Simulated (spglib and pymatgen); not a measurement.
**Y10Cd3Ni in P6₃/mmc**

Space group P6₃/mmc (No. 194); a = b = 9.6434 Å, c = 9.7674 Å, α = β = 90.00°, γ = 120.00°

```
atom  site  symmetry       x       y       z
----  ----  --------  ------  ------  ------
Y       2a      -3m.  0.0000  0.0000  0.0000
Y       6h       mm2  0.5435  0.0871  0.2500
Y      12k       .m.  0.2101  0.4202  0.0635
Cd      6h       mm2  0.2324  0.1162  0.2500
Ni      2c      -6m2  0.3333  0.6667  0.2500
```

In the conventional cell, repeated periodically, the Y atom at (0.0000, 0.0000, 0.0000) of the first cell is replaced by Sc; no atom relaxes.

Problem. Give the symmetry of the changed crystal and its independent sites.

Solution. Trigonal, point group -3m (order 12, from 24), Pearson symbol hP28. (No energy is implied.) Sites in one of the equivalent settings:

Space group P-3m1 (No. 164); a = 9.6434 Å, b = 9.6434 Å, c = 9.7674 Å, α = 90.00°, β = 90.00°, γ = 120.00°

```json
[
 {"atom": "Sc", "site": "1a", "symmetry": "-3m.", "x": "0.0000", "y": "0.0000", "z": "0.0000"},
 {"atom": "Y", "site": "1b", "symmetry": "-3m.", "x": "0.0000", "y": "0.0000", "z": "0.5000"},
 {"atom": "Y", "site": "6i", "symmetry": ".m.", "x": "0.5435", "y": "0.0871", "z": "0.2500"},
 {"atom": "Y", "site": "6i", "symmetry": ".m.", "x": "0.2101", "y": "0.4202", "z": "0.0635"},
 {"atom": "Y", "site": "6i", "symmetry": ".m.", "x": "0.2101", "y": "0.4202", "z": "0.4365"},
 {"atom": "Cd", "site": "6i", "symmetry": ".m.", "x": "0.2324", "y": "0.1162", "z": "0.2500"},
 {"atom": "Ni", "site": "2d", "symmetry": "3m.", "x": "0.3333", "y": "0.6667", "z": "0.2500"}
]
```

Structure: Materials Project mp-1192560, relaxed with DFT. Worked out with spglib and pymatgen to 0.01 Å.
